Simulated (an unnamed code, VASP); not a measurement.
## W3C2S2: VASP beside the unnamed code

Wanted: the spread between two codes on one cell, functional and k mesh. Of the first pair: The structure shown is the start of the unnamed-code relaxation below; VASP solves that cell, so the two are compared at the walk's first step.

Method: plane waves, with VASP 6.6.1 beside it; LDA, in the unnamed code.

## 1. Set-up

The cell holds 7 atoms: 2 S, 3 W and 2 C. Its edges and angles: a = 2.930 Å, b = 2.930 Å, c = 22.800 Å, α = 90.0°, β = 90.0°, γ = 120.0°. It derives from W3C2. Kind MXene sheet; termination S; lattice typed, then relaxed in the plane. Vacuum lies along c.

## 2. The unnamed code: relaxation, LDA

The unnamed code runs on its default PAW (the set named soft_2) files.

The two programs are compared at the cell with which this relaxation starts, whose forces are those of its first step.

The input, input.yaml:

```yaml
crystal:
  lattice:
    - [2.93, 0.0, 0.0]
    - [-1.465, 2.5374544331, 0.0]
    - [0.0, 0.0, 22.8]
  atoms:
    - { symbol: S, position: [0.666666667, 0.333333333, 0.671052632] }
    - { symbol: W, position: [0.333333333, 0.666666667, 0.605263158] }
    - { symbol: C, position: [0.0, 0.0, 0.552631579] }
    - { symbol: W, position: [0.666666667, 0.333333333, 0.5] }
    - { symbol: C, position: [0.333333333, 0.666666667, 0.447368421] }
    - { symbol: W, position: [0.0, 0.0, 0.394736842] }
    - { symbol: S, position: [0.666666667, 0.333333333, 0.328947368] }
kpoints:
  mp_grid: { grid: [12, 12, 1] }
scf:
  occupations: { method: fermi_dirac, width: 0.05 }
  n_extra_bands: 8
hamiltonian:
  xc: lda
  pseudopotentials: { kind: paw }
output:
  forces: true
  write_potential: true
  volumetric_format: []
relax:
  f_tol: 0.03
  max_steps: 45
  cell: { fix: [c, alpha, beta] }
```

Started as:

```console
$ dft run input.yaml --threads 4 --pin off --max-ram 12288MiB --backend cpu --events-out ev --progress --plain --runs-dir out
```

Numbers of over 12 decimals in the logs are rounded to 6 here.

Output:

```text
scf.n_extra_bands = 8 over 31 filled bands (N_el = 62.0): the run solves 39 bands
Engine: dft, x86_64-unknown-linux-gnu
Pseudopotentials: kind: paw
Pseudopotential: S, paw, valence charge 6, recommended cutoff 420 eV (normal), S.paw
Pseudopotential: W, paw, valence charge 14, recommended cutoff 420 eV (normal), W.paw
Pseudopotential: C, paw, valence charge 4, recommended cutoff 420 eV (normal), C.paw
Functional definition: SPW92
  exchange = slater_x
  correlation = pw_c
Crystal: 7 atoms, lattice volume = 169.512 Å³
Basis set: ecut = 420 eV, 3269 PW (Γ)
Bands: 39, of which v1, the nominal top of the filled ones, is band 31 counted from 1 (30 counted from 0)
Symmetry: 12 space group operations
Space group: P-3m1 (ITA 164), of the structure as read, at distance tolerance 5.5e-5 Å
k-points: 19 of 144
Non-local potential: S, projectors of the file, l = 0: 2, l = 1: 2, l = 2: 2
Non-local potential: W, projectors of the file, l = 0: 3, l = 1: 2, l = 2: 2, l = 3: 1
Non-local potential: C, projectors of the file, l = 0: 2, l = 1: 2, l = 2: 1
PAW form: soft (Blöchl's): semilocal exchange-correlation on the pseudo side does not see the compensation charge
PAW frozen core: S, regenerated for the run's functional, and the local potential with it (the file was generated under x = pbe(κ = 0.804, μ = 0.219515), c = pbe(β = 0.066725))
PAW frozen core: W, regenerated for the run's functional, and the local potential with it (the file was generated under x = pbe(κ = 0.804, μ = 0.219515), c = pbe(β = 0.066725))
PAW frozen core: C, regenerated for the run's functional, and the local potential with it (the file was generated under x = pbe(κ = 0.804, μ = 0.219515), c = pbe(β = 0.066725))
PAW one-centre angular grid: S, 110 points (default); XC on 64 Gauss nodes
PAW one-centre angular grid: W, 590 points (default); XC on 64 Gauss nodes
PAW one-centre angular grid: C, 110 points (default); XC on 64 Gauss nodes
Initial density: superposition of atomic densities (neutral atoms: chi_scale 0, normalization atom), corrected by the library's trained network
Initial wavefunctions: pseudopotential atomic-orbital guess
Functional: x = slater, c = lda
SCF iter   1: F=—  HF=-32613.656108 eV  |F-HF|=—  |Δ(HF+E_count)|=         —  Δρ=1.01e-2  dr2=1.03e0  ethr=1.77e-3  ⟨swp⟩=11.3  Hψ=4467  notcnv=0  defer=2
preconditioner: auto → LDOS  [metal: Δε(μ)=0.051 eV  Ē_g=9.326 eV  σ=0.050 eV  W_gap=0.25  n_scr=16 (ndim 8)  ℏωp=17.6 eV  f_vac=0.519  D(μ)=4.54/eV (n_scr^D=14)  β→1.0]
SCF iter   2: F=—  HF=-32613.587160 eV  |F-HF|=—  |Δ(HF+E_count)|=   6.89e-2  Δρ=3.87e-3  dr2=7.61e-2  ethr=1.67e-3  ⟨swp⟩=2.5  Hψ=1164  notcnv=0  defer=16
SCF iter   3: F=—  HF=-32613.576989 eV  |F-HF|=—  |Δ(HF+E_count)|=   1.02e-2  Δρ=1.37e-3  dr2=1.26e-2  ethr=1.23e-4  ⟨swp⟩=2.7  Hψ=1330  notcnv=0  defer=16
SCF iter   4: F=—  HF=-32613.575555 eV  |F-HF|=—  |Δ(HF+E_count)|=   1.43e-3  Δρ=2.84e-4  dr2=3.91e-4  ethr=2.04e-5  ⟨swp⟩=2.4  Hψ=1110  notcnv=0  defer=16
SCF iter   5: F=—  HF=-32613.575530 eV  |F-HF|=—  |Δ(HF+E_count)|=   2.49e-5  Δρ=8.04e-5  dr2=1.52e-5  ethr=6.31e-7  ⟨swp⟩=3.2  Hψ=1570  notcnv=0  defer=16
SCF iter   6: F=—  HF=-32613.575537 eV  |F-HF|=—  |Δ(HF+E_count)|=   7.39e-6  Δρ=1.95e-5  dr2=5.72e-7  ethr=2.45e-8  ⟨swp⟩=2.7  Hψ=1500  notcnv=0  defer=16
SCF iter   7: F=-32613.575538 eV  HF=-32613.575538 eV  |F-HF|=6.22e-9  |Δ(HF+E_count)|=   3.95e-7  Δρ=4.76e-6  dr2=4.13e-8  ethr=1.61e-10  ⟨swp⟩=14.3  Hψ=7273  notcnv=0
SCF 1 converged in 7 iterations: F = -32613.575538 eV  dr2 = 4.13e-8
  greatest PAW one-centre occupation: 1.000 electrons in one spin orbital (limit 2), on the W atom at site 3 (counted from 0), in its partial waves of l = 0
relax step   1: F+E_penalty+E_count = -32613.57553758 eV  Δ(F+E_penalty+E_count) = +0.000e0 eV  max|allowed force component| = 4.780e0 eV/Å  Δτ_max = 0.0000 Å  P = +25.629 GPa  Ω = 169.512 Å³  fix = [c, alpha, beta]  reactions: c +25.474 GPa  (7 SCF iters, dr2 threshold 1.00e-7 eV, accepted)
[...]
relax step   8: F+E_penalty+E_count = -32615.67741643 eV  Δ(F+E_penalty+E_count) = -4.757e-6 eV  max|allowed force component| = 1.510e-3 eV/Å  Δτ_max = 0.0037 Å  P = +0.013 GPa  Ω = 191.478 Å³  energy of the carried Pulay correction = -1.807e-4 eV  fix = [c, alpha, beta]  reactions: c +0.004 GPa  (4 SCF iters, dr2 threshold 6.74e-8 eV, accepted)
[...]
relax step   9: F+E_penalty+E_count = -32615.67758735 eV  Δ(F+E_penalty+E_count) = -1.709e-4 eV  max|allowed force component| = 1.492e-3 eV/Å  Δτ_max = 0.0000 Å  P = +0.014 GPa  Ω = 191.478 Å³  fix = [c, alpha, beta]  reactions: c +0.004 GPa  stress off target by 1.87e-2 GPa on what of the cell is left free  SCF on the basis re-selected at this cell (its energy is not comparable with the rows above)  (5 SCF iters)
basis re-selected at this cell: Δ(F+E_penalty+E_count) = -1.709e-4 eV, ΔP = +0.000 GPa vs the last step (what re-selecting the basis moved, of the pressure what is left beyond the Pulay correction that the steps carried, after the strain that the cell walked since its last selection, with what the two solves' SCF thresholds leave and, on support functions, any second-order correction that the steps lacked; it is no m [...]
WARN: The output density's exchange-correlation potential varies sharply where the density is thin. Do not read a vacuum level from v_tot or v_xc, or from such a field of the output density. On a cell that repeats whose density bears no net charge and no dipole along the vacuum's axis use v_es (v_loc + v_h of the components); under efield.dipole_correction with no amplitude use v_es + v_field, which holds any externa [...]
SCF converged after 5 iterations
Free energy (F): -32615.677587 eV
Harris-Foulkes:  -32615.677587 eV  (|F-HF|=1.86e-10)
Internal energy: -32615.655628 eV  (E = F + TS)
E sigma→0 (E₀):  -32615.666608 eV
Entropy (-TS):   -0.021959 eV (-3.137 meV/atom)
Fermi energy:    5.479564 eV
--- Per-component energies (eV) ---
  E_band       = -1071.240559
  E_kinetic    = 1759.907095
  E_local      = -64076.531551  (includes V_loc(G=0)·N_el)
  E_nonlocal   = 132.239545
  E_hartree    = 31274.040281
  E_xc         = -1088.775761
  E_vxc        = -1018.240395  (∫ρ·V_xc dr)
  E_paw        = -26249.851370  (= ΣΔE_a)
  E_vpaw       = -416.695220  (= ΣTr[D̂ρ^β])
  E_aug_tail   = -0.000191  (compensation charges beyond the density's cutoff)
  E_ewald      = 25632.034804
  E_core_change = 1.281519  (= ΣΔE_core)
  E_smearing   = -0.021959  (= −TS)
  E_closure    = -0.000000  (closes the sum)
  Σ components = -32615.677587   (vs F -32615.677587, Δ=0.00e0)
--- Forces (eV/Å), atoms counted from 1 ---
  atom   1  S     -0.00000000     0.00000000     0.00010200
  atom   2  W      0.00000000     0.00000000     0.00149170
  atom   3  C      0.00000000    -0.00000000     0.00011000
  atom   4  W      0.00000000    -0.00000000     0.00000000
  atom   5  C      0.00000000     0.00000000    -0.00011000
  atom   6  W      0.00000000    -0.00000000    -0.00149170
  atom   7  S     -0.00000000    -0.00000000    -0.00010200
  max |Σ_I F_I| component: 1.62e-17 eV/Å
--- Stress (GPa, compression-positive) ---
        0.018687       0.000000      -0.000000
        0.000000       0.018687      -0.000000
        0.000000      -0.000000       0.003690
  P = ⅓ Tr σ = 0.0137 GPa (0.137 kbar)
--- Band table (eV; the first three rows and the last of 19) ---
  k-point 0: bands = [... 27 lower, 3.1701, 3.4349, 4.3795, 4.3795, 4.8825, 4.8825, 5.6721, 6.0520, ... 4 higher]
  k-point 1: bands = [... 27 lower, 2.9973, 3.3885, 4.2946, 4.3107, 4.9892, 5.3161, 5.8414, 6.0819, ... 4 higher]
  k-point 2: bands = [... 27 lower, 2.7621, 2.9532, 4.1432, 4.2352, 5.1469, 5.9702, 5.9989, 6.2836, ... 4 higher]
  k-point 18: bands = [... 27 lower, 1.0362, 4.8072, 4.9623, 4.9623, 6.1033, 6.1033, 6.3262, 6.9937, ... 4 higher]
--- Relaxed structure (7 steps of the walk, 7 accepted, 2 SCFs on fresh bases) ---
  F+E_penalty+E_count = -32615.67758735 eV   max|allowed force component| = 1.492e-3 eV/Å   (the final SCF, on the basis selected at the relaxed cell)
  cell:  # Å, volume = 191.4782 Å³
    - [3.114060, 0, 0]
    - [-1.557030, 2.696855, 0]
    - [0, 0, 22.8]
  atoms:
    - { symbol: S, position: [0.666667, 0.333333, 0.675589] }
    - { symbol: W, position: [0.333333, 0.666667, 0.604315] }
    - { symbol: C, position: [1.2084060123489919e-17, -2.907726968487034e-17, 0.552892] }
    - { symbol: W, position: [0.666667, 0.333333, 0.5] }
    - { symbol: C, position: [0.333333, 0.666667, 0.447108] }
    - { symbol: W, position: [1.2084060123489904e-17, -2.907726968487037e-17, 0.395685] }
    - { symbol: S, position: [0.666667, 0.333333, 0.324411] }
```

Elapsed: 32 s, on 4 threads of Intel Xeon Platinum 8175M at 2.50GHz (Skylake/Cascade Lake), shared host; peak memory 0.68 GiB.

## 3. VASP: single point, LDA, start cell, pair 1

The same cell, functional (in two slightly different forms), mesh and smearing now go to VASP, with its own data sets.

Lines of VASP's logs that name or quote its potential files are left out.

The input, INCAR:

```
SYSTEM = W3C2S2
PREC = Accurate
ENCUT = 520
EDIFF = 1E-06
NELM = 120
ISMEAR = -1
SIGMA = 0.05
LREAL = .FALSE.
ALGO = Normal
GGA = CA
NBANDS = 26
LASPH = .TRUE.
LORBIT = 11
LWAVE = .FALSE.
LCHARG = .FALSE.
ISIF = 2
GGA_COMPAT = .FALSE.
KPAR = 2
```

The input, POSCAR:

```
W3C2S2
1.0
    2.9300000000      0.0000000000      0.0000000000
   -1.4650000000      2.5374540000      0.0000000000
    0.0000000000      0.0000000000     22.8000000000
S W C
2 3 2
Direct
    0.6666666667      0.3333333333      0.6710526316
    0.6666666667      0.3333333333      0.3289473684
    0.3333333333      0.6666666667      0.6052631579
    0.6666666667      0.3333333333      0.5000000000
    0.0000000000      0.0000000000      0.3947368421
    0.0000000000      0.0000000000      0.5526315789
    0.3333333333      0.6666666667      0.4473684211
```

The input, KPOINTS:

```
Automatic mesh
0
Gamma
12 12 1
0 0 0
```

PAW data sets: S, W and C (LDA family, release 64).

Started as:

```console
$ mpirun -np 2 vasp_std
```

Output:

```text
[banner, memory and clock lines left out]
running    2 mpi-ranks, on    1 nodes
 distrk:  each k-point on    1 cores,    2 groups
 distr:  one band on    1 cores,    1 groups

 POSCAR found type information on POSCAR S W C
 POSCAR found :  3 types and       7 ions
 LDA part: xc-table for (Slater(with rela. corr.)+CA(PZ))
 , standard interpolation
 POSCAR, INCAR and KPOINTS ok, starting setup
 FFT: planning ... GRIDC
 FFT: planning ... GRID_SOFT
 FFT: planning ... GRID
 WAVECAR not read
 entering main loop
       N       E                     dE             d eps       ncg     rms          rms(c)
DAV:   1     0.268387163131E+03    0.26839E+03   -0.16809E+04   988   0.124E+03
DAV:   2    -0.528914088100E+02   -0.32128E+03   -0.31127E+03  1416   0.293E+02
DAV:   3    -0.788777716910E+02   -0.25986E+02   -0.25431E+02  1270   0.855E+01
DAV:   4    -0.799600876406E+02   -0.10823E+01   -0.10513E+01  1392   0.181E+01
DAV:   5    -0.799994400646E+02   -0.39352E-01   -0.39137E-01  1334   0.332E+00    0.739E+01
DAV:   6    -0.714924985927E+02    0.85069E+01   -0.39020E+01  1274   0.313E+01    0.312E+01
DAV:   7    -0.716792220682E+02   -0.18672E+00   -0.87367E+00  1284   0.166E+01    0.117E+01
DAV:   8    -0.715006690605E+02    0.17855E+00   -0.11230E+01  1414   0.179E+01    0.549E+00
DAV:   9    -0.710228599453E+02    0.47781E+00   -0.25497E+00  1390   0.876E+00    0.655E-01
DAV:  10    -0.710230551622E+02   -0.19522E-03   -0.12885E-01  1206   0.224E+00    0.607E-01
DAV:  11    -0.710231495095E+02   -0.94347E-04   -0.19731E-02  1422   0.745E-01    0.327E-01
DAV:  12    -0.710230112489E+02    0.13826E-03   -0.59235E-03  1304   0.428E-01    0.243E-01
DAV:  13    -0.710231223804E+02   -0.11113E-03   -0.58248E-04  1310   0.127E-01    0.186E-01
DAV:  14    -0.710230934599E+02    0.28920E-04   -0.34011E-04  1196   0.920E-02    0.888E-02
DAV:  15    -0.710233653606E+02   -0.27190E-03   -0.30987E-04  1138   0.803E-02    0.847E-02
DAV:  16    -0.710233371985E+02    0.28162E-04   -0.28643E-05  1196   0.283E-02    0.399E-02
DAV:  17    -0.710234248075E+02   -0.87609E-04   -0.22581E-05  1138   0.238E-02    0.157E-02
DAV:  18    -0.710235295235E+02   -0.10472E-03   -0.17848E-05  1114   0.181E-02    0.239E-02
DAV:  19    -0.710235621397E+02   -0.32616E-04   -0.39908E-06  1072   0.732E-03    0.319E-02
DAV:  20    -0.710235752832E+02   -0.13144E-04   -0.15643E-05  1052   0.196E-02    0.121E-02
DAV:  21    -0.710235759780E+02   -0.69484E-06   -0.21362E-06   842   0.928E-03
   1 F= -.71023576E+02 E0= -.71007413E+02  d E =-.323252E-01
```

OUTCAR, selected parts (step 3):

```text
ion  position               nearest neighbor table
   1  0.667  0.333  0.671-   3 2.26   3 2.26   3 2.26
   2  0.667  0.333  0.329-   5 2.26   5 2.26   5 2.26
   3  0.333  0.667  0.605-   6 2.07   6 2.07   6 2.07   1 2.26   1 2.26   1 2.26   4 2.94   4 2.94
                             4 2.94
   4  0.667  0.333  0.500-   7 2.07   6 2.07   6 2.07   7 2.07   6 2.07   7 2.07   3 2.94   5 2.94
                             5 2.94   3 2.94   5 2.94   3 2.94
   5  0.000  0.000  0.395-   7 2.07   7 2.07   7 2.07   2 2.26   2 2.26   2 2.26   4 2.94   4 2.94
                             4 2.94
   6  0.000  0.000  0.553-   4 2.07   3 2.07   4 2.07   4 2.07   3 2.07   3 2.07
   7  0.333  0.667  0.447-   4 2.07   5 2.07   4 2.07   4 2.07   5 2.07   5 2.07

  LATTYP: Found a hexagonal cell.
 ALAT       =     2.9300000000
 C/A-ratio  =     7.7815699659

 Subroutine GETGRP returns: Found 12 space group operations
 (whereof  6 operations were pure point group operations)

The static configuration has the point symmetry C_3v.
 The point group associated with its full space group is D_3d.

 Found     19 irreducible k-points:

   k-points           NKPTS =     19   k-points in BZ     NKDIM =     19   number of bands    NBANDS=     26

   dimension x,y,z NGX =    24 NGY =   24 NGZ =  180
   dimension x,y,z NGXF=    48 NGYF=   48 NGZF=  360

   ENCUT  =  520.0 eV  38.22 Ry    6.18 a.u.   5.45  5.45 42.39*2*pi/ulx,y,z

   NELECT =      38.0000    total number of electrons

 k-points in reciprocal lattice and weights: Automatic mesh
   0.00000000  0.00000000  0.00000000       0.007
   0.08333333  0.00000000  0.00000000       0.042
   0.16666667  0.00000000  0.00000000       0.042
   0.25000000 -0.00000000  0.00000000       0.042
   0.33333333  0.00000000  0.00000000       0.042
   0.41666667  0.00000000  0.00000000       0.042
   0.50000000 -0.00000000  0.00000000       0.021
   0.08333333  0.08333333  0.00000000       0.042
   0.16666667  0.08333333  0.00000000       0.083
[...]
0.33333333  0.25000000  0.00000000       0.083
   0.33333333  0.33333333  0.00000000       0.014

 average (electrostatic) potential at core
       1 -90.7937       2 -90.7937       3 -44.4601       4 -44.8853       5 -44.4601
       6 -57.7695       7 -57.7695

 E-fermi :   2.3223

 k-point     1 :       0.0000    0.0000    0.0000
  band No.  band energies     occupation
    ...
     18       1.0351      2.00000
     19       1.0351      2.00000
     20       1.7299      1.99999
     21       1.7299      1.99999
     22       2.2256      1.74729
     23       2.6743      0.00175
     24       2.6743      0.00175
     25       3.7000      0.00000
     26       4.4076      0.00000

 k-point     2 :       0.0833    0.0000    0.0000
  band No.  band energies     occupation
    ...
     17      -0.1351      2.00000
     18       0.8504      2.00000
     19       0.9880      2.00000
     20       1.9330      1.99917
     21       2.2741      1.44732
     22       2.5072      0.04832
     23       2.7793      0.00021
     24       2.9141      0.00001
     25       3.9950      0.00000
     26       4.3737      0.00000

 k-point     3 :       0.1667    0.0000    0.0000
  band No.  band energies     occupation
    ...
     16      -0.6948      2.00000
     17      -0.3270      2.00000
     18       0.5350      2.00000
     19       0.8373      2.00000
     20       2.0184      1.99542
     21       2.7465      0.00041
     22       2.7737      0.00024
     23       3.3524      0.00000
     24       3.4684      0.00000
     25       4.5807      0.00000
    ...

  Total       28.5360099     28.5360002     28.6510255     -0.0000000      0.0000000     -0.0000000
  in kB      269.7138101    269.7137180    270.8009029     -0.0000000      0.0000000     -0.0000000
  external PRESSURE =     270.0761437 kB  Pullay stress =       0.0000000 kB

  energy-cutoff  :      520.00
  volume of cell :      169.51
      direct lattice vectors                 reciprocal lattice vectors
     2.930000000  0.000000000  0.000000000     0.341296928  0.197047907  0.000000000
    -1.465000000  2.537454000  0.000000000     0.000000000  0.394095814  0.000000000
     0.000000000  0.000000000 22.800000000     0.000000000  0.000000000  0.043859649

 POSITION                                       TOTAL-FORCE (eV/Angst)
 -----------------------------------------------------------------------------------
      1.46500      0.84582     15.30000         0.000000     -0.000000      4.968110
      1.46500      0.84582      7.50000        -0.000000      0.000000     -4.968110
     -0.00000      1.69164     13.80000        -0.000000      0.000000     -1.990170
      1.46500      0.84582     11.40000         0.000000     -0.000000      0.000000
      0.00000      0.00000      9.00000        -0.000000     -0.000000      1.990170
      0.00000      0.00000     12.60000         0.000000     -0.000000     -0.207757
     -0.00000      1.69164     10.20000         0.000000     -0.000000      0.207757
 -----------------------------------------------------------------------------------
    total drift:                               -0.000000      0.000000     -0.000000

  FREE ENERGIE OF THE ION-ELECTRON SYSTEM (eV)
  ---------------------------------------------------
  free  energy   TOTEN  =       -71.0235759780 eV

  energy  without entropy=      -70.9912508279  energy(sigma->0) =      -71.00741340

 total charge
# of ion       s       p       d       tot
------------------------------------------
    1        1.366   2.463   0.000   3.829
    2        1.366   2.463   0.000   3.829
    3        0.680   0.996   4.810   6.486
    4        0.656   1.021   4.732   6.408
    5        0.680   0.996   4.810   6.486
    6        0.883   1.717   0.000   2.600
    7        0.883   1.717   0.000   2.600
--------------------------------------------------
tot          6.515  11.371  14.351  32.237

[... 3 further parts left out ...]
```

[end of part 1 of 2]

[Lines on the potential files, build, host, timing and source positions are cut from VASP's logs without a mark.]

[Logs are printed without paths, hosts, clocks, repeated set-up lines and the standing remarks that a program may print on its own settings, such as how far it seeks lower states.]

[Hosts, paths, dates, database ids (printed as entryN), source tags and the programs' standing remarks are cut or masked in the printed files.]

[VASP runs that did not converge can be left out without a line of their own.]
